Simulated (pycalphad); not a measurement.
Computed with pycalphad from the COST 507 light-alloy database (1999), at 1 atm. No gas phase is included, though pure Al would boil below 2777 °C. The database dates from 1999; later assessments differ in places, in temperatures and in the compounds included. Diffusion is slow at the low end, where real alloys seldom reach equilibrium.

Question: How does the equilibrium phase assembly of W-39.8Al (at.%) change on cooling from 2777 °C to 227 °C?

Answer: 
```json
[
 {"T (°C)": "1652.5", "phases above": "bcc + liquid", "phases below": "AL2W + bcc"},
 {"T (°C)": "1329.4", "phases above": "AL2W + bcc", "phases below": "AL7W3 + bcc"},
 {"T (°C)": "1306.9", "phases above": "AL7W3 + bcc", "phases below": "AL77W23 + bcc"},
 {"T (°C)": "1297.9", "phases above": "AL77W23 + bcc", "phases below": "AL4W + bcc"}
]
```
Changes were sought between steps of 50 K, so a narrower field can be missed. At the top of the range, 2777 °C, the alloy is not yet fully liquid: it holds liquid + bcc.

Database names, with the compositions (at.%) that they take in these runs: AL2W: Al 67 W 33; AL7W3: Al 70 W 30; AL4W: Al 80 W 20.
